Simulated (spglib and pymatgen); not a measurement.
```
CELL_PARAMETERS angstrom
     10.26135     0.00000     0.00000
     -5.13068     8.88659     0.00000
      0.00000     0.00000     5.89491
ATOMIC_POSITIONS crystal
  La 0.12912 0.36826 0.73872
  La 0.76086 0.12912 0.23872
  La 0.63174 0.76086 0.73872
  La 0.87088 0.63174 0.23872
  La 0.23914 0.87088 0.73872
  La 0.36826 0.23914 0.23872
  Al 0.33333 0.66667 0.15658
  Al 0.66667 0.33333 0.65658
  Ni 0.00000 0.00000 0.49946
  Ni 0.00000 0.00000 0.99946
  S  0.07665 0.22034 0.24881
  S  0.85631 0.07665 0.74881
  S  0.77966 0.85631 0.24881
  S  0.92335 0.77966 0.74881
  S  0.14369 0.92335 0.24881
  S  0.22034 0.14369 0.74881
  S  0.41099 0.51403 0.01027
  S  0.89696 0.41099 0.51027
  S  0.48597 0.89696 0.01027
  S  0.58901 0.48597 0.51027
  S  0.10304 0.58901 0.01027
  S  0.51403 0.10304 0.51027
  S  0.33333 0.66667 0.53246
  S  0.66667 0.33333 0.03246
```

Q: Give the reciprocal lattice vectors (with 2π) and the volume of the Brillouin zone.

A: rows in 1/Å:
```
0.6123  0.3535  0.0000
0.0000  0.7070  0.0000
0.0000  0.0000  1.0659
```

Zone volume 0.4614 Å⁻³.

Q: How many irreducible k-points remain of a Γ-centred 3×3×4 mesh, with time reversal?

A: 9 of 36.

Structure: Materials Project mp-1191776, relaxed with DFT. By spglib and pymatgen, symprec 0.01 Å.
